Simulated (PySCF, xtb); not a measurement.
C2H2, SMILES C=[C] (connectivity only; charge and spin as stated), neutral, multiplicity 1.

Harmonic wavenumbers (cm⁻¹) from xtb with GFN2-xTB at its own minimum, in rising order: 284, 825, 1166, 1740, 3033, 3039.

**Question.** What does PBE-D3(BJ)/def2-TZVPD run with PySCF give at its own minimum? (Estimate from the structure and the level; the computed values follow.)

**Answer.** 218, 692, 1150, 1671, 3048, 3123. Paired by order, the mean absolute difference is 64 cm⁻¹ and the zero-point energies are 14.4 and 14.2 kcal/mol.
